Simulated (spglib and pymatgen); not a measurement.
**FeCu2GeSe4 in I-42m**

Space group I-42m (No. 121); a = 5.644 Å, b = 5.644 Å, c = 11.155 Å, α = 90.00°, β = 90.00°, γ = 90.00°

| atom | site | symmetry | x | y | z |
|---|---|---|---|---|---|
| Fe | 2a | -42m | 0.0000 | 0.0000 | 0.0000 |
| Cu | 4d | -4.. | 0.0000 | 0.5000 | 0.2500 |
| Ge | 2b | -42m | 0.0000 | 0.0000 | 0.5000 |
| Se | 8i | ..m | 0.2546 | 0.2546 | 0.3717 |

**Question.** Generate every atomic position in the conventional cell.

**Answer.** 16 atoms, in fractional coordinates:

```json
[
 {"atom": "Fe", "x": "0.0000", "y": "0.0000", "z": "0.0000"},
 {"atom": "Fe", "x": "0.5000", "y": "0.5000", "z": "0.5000"},
 {"atom": "Cu", "x": "0.0000", "y": "0.5000", "z": "0.2500"},
 {"atom": "Cu", "x": "0.0000", "y": "0.5000", "z": "0.7500"},
 {"atom": "Cu", "x": "0.5000", "y": "0.0000", "z": "0.2500"},
 {"atom": "Cu", "x": "0.5000", "y": "0.0000", "z": "0.7500"},
 {"atom": "Ge", "x": "0.0000", "y": "0.0000", "z": "0.5000"},
 {"atom": "Ge", "x": "0.5000", "y": "0.5000", "z": "0.0000"},
 {"atom": "Se", "x": "0.2454", "y": "0.2454", "z": "0.8717"},
 {"atom": "Se", "x": "0.2454", "y": "0.7546", "z": "0.1283"},
 {"atom": "Se", "x": "0.2546", "y": "0.2546", "z": "0.3717"},
 {"atom": "Se", "x": "0.2546", "y": "0.7454", "z": "0.6283"},
 {"atom": "Se", "x": "0.7454", "y": "0.2546", "z": "0.6283"},
 {"atom": "Se", "x": "0.7454", "y": "0.7454", "z": "0.3717"},
 {"atom": "Se", "x": "0.7546", "y": "0.2454", "z": "0.1283"},
 {"atom": "Se", "x": "0.7546", "y": "0.7546", "z": "0.8717"}
]
```

The structure is the DFT-relaxed one (GGA, GGA+U or r2SCAN) of Materials Project entry mp-1087471. Worked out with spglib and pymatgen to 0.01 Å.
